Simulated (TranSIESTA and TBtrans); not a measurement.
Device: anthracene-2,6-diyl held by thiolate S between the apex atoms of two Al(100) rods. Leads: fcc Al rod along [100], layers of 5 and 4 atoms, a = 4.04 Å. Geometry: as built, not relaxed. Transport runs along z; the first 18 and the last 18 of the 93 atoms are the lead cells, repeated to infinity.

```xyz
93
Lattice="14.213 0.000 0.000 0.000 14.213 0.000 0.000 0.000 44.282" Properties=species:S:1:pos:R:3 pbc="F F T"
Al     7.107     7.107     0.000
Al     9.963     7.107     0.000
Al     7.107     9.963     0.000
Al     4.250     7.107     0.000
Al     7.107     4.250     0.000
Al     8.535     8.535     2.020
Al     5.678     8.535     2.020
Al     8.535     5.678     2.020
Al     5.678     5.678     2.020
Al     7.107     7.107     4.040
Al     9.963     7.107     4.040
Al     7.107     9.963     4.040
Al     4.250     7.107     4.040
Al     7.107     4.250     4.040
Al     8.535     8.535     6.060
Al     5.678     8.535     6.060
Al     8.535     5.678     6.060
Al     5.678     5.678     6.060
Al     7.107     7.107     8.080
Al     9.963     7.107     8.080
Al     7.107     9.963     8.080
Al     4.250     7.107     8.080
Al     7.107     4.250     8.080
Al     8.535     8.535    10.100
Al     5.678     8.535    10.100
Al     8.535     5.678    10.100
Al     5.678     5.678    10.100
Al     7.107     7.107    12.120
Al     9.963     7.107    12.120
Al     7.107     9.963    12.120
Al     4.250     7.107    12.120
Al     7.107     4.250    12.120
Al     8.535     8.535    14.140
Al     5.678     8.535    14.140
Al     8.535     5.678    14.140
Al     5.678     5.678    14.140
Al     7.107     7.107    16.160
S      9.017     7.954    17.122
C      8.568     7.319    18.734
C      8.976     6.038    19.118
C      8.629     5.536    20.376
C      7.869     6.315    21.262
C      7.517     5.818    22.525
C      6.758     6.601    23.408
C      6.403     6.108    24.673
C      5.645     6.894    25.548
S      5.197     6.260    27.161
C      5.238     8.176    25.164
C      5.584     8.678    23.907
C      6.344     7.898    23.020
C      6.696     8.395    21.757
C      7.456     7.613    20.875
C      7.810     8.106    19.609
H      9.562     5.428    18.443
H      8.954     4.541    20.655
H      7.834     4.824    22.822
H      6.713     5.116    24.982
H      4.651     8.786    25.840
H      5.259     9.673    23.628
H      6.379     9.390    21.460
H      7.500     9.097    19.300
Al     7.107     7.107    28.122
Al     8.535     8.535    30.142
Al     5.678     8.535    30.142
Al     8.535     5.678    30.142
Al     5.678     5.678    30.142
Al     7.107     7.107    32.162
Al     9.963     7.107    32.162
Al     7.107     9.963    32.162
Al     4.250     7.107    32.162
Al     7.107     4.250    32.162
Al     8.535     8.535    34.182
Al     5.678     8.535    34.182
Al     8.535     5.678    34.182
Al     5.678     5.678    34.182
Al     7.107     7.107    36.202
Al     9.963     7.107    36.202
Al     7.107     9.963    36.202
Al     4.250     7.107    36.202
Al     7.107     4.250    36.202
Al     8.535     8.535    38.222
Al     5.678     8.535    38.222
Al     8.535     5.678    38.222
Al     5.678     5.678    38.222
Al     7.107     7.107    40.242
Al     9.963     7.107    40.242
Al     7.107     9.963    40.242
Al     4.250     7.107    40.242
Al     7.107     4.250    40.242
Al     8.535     8.535    42.262
Al     5.678     8.535    42.262
Al     8.535     5.678    42.262
Al     5.678     5.678    42.262
```

Run with TranSIESTA and TBtrans (open boundaries, self-consistent; PseudoDojo norm-conserving potentials, scalar-relativistic): PAO.BasisSize SZP, PAO.EnergyShift 0.15 eV, XC.Authors PBE, Mesh.Cutoff 150 Ry, ElectronicTemperature 300 K, TS.Voltage 0.0 eV, TBT.Elecs.Eta 0.001 eV, no spin polarisation.

Energies count from the leads' Fermi level. Transmissions are for one spin of a degenerate pair. The energy step is 0.02 eV; narrower resonances are cut or missed.

```csv
E (eV),T
-0.20,0.00179
-0.16,0.00207
-0.12,0.00265
-0.08,0.00362
-0.04,0.00516
0.00,0.00760
0.04,0.0133
0.08,0.0181
0.12,0.0232
0.16,0.0302
0.20,0.0401
```

Problem. Give the zero-bias conductance in μS and the resistance at 300 K.

Solution. At the Fermi level T = 0.00760. Averaged with −∂f/∂E over the full grid (kT = 25.9 meV) it is 0.00889, well away from the value at one energy, as T changes fast within a few kT. With G0 = 2e²/h = 77.48 μS, G = 0.689 μS and R = 1/G = 1450 kΩ.

Problem. Estimate the thermopower by Mott's formula S = −(π²/3)(kB²T/e) d ln T/dE from the rows at -0.04 and 0.04 eV.

Solution. d ln T/dE = 11.8 eV⁻¹ and (π²/3) kB²T/e = 7.33 μV/K · eV, so S = -87 μV/K; the full integral gives -76 μV/K. A negative sign means that T rises with energy over the thermal window.

The leads' channel count changes near 0.03 eV, within the thermal window, so values at the Fermi level hang on where that band edge falls. Semilocal functionals put molecular levels too close to the Fermi level and tend to overestimate such conductances.
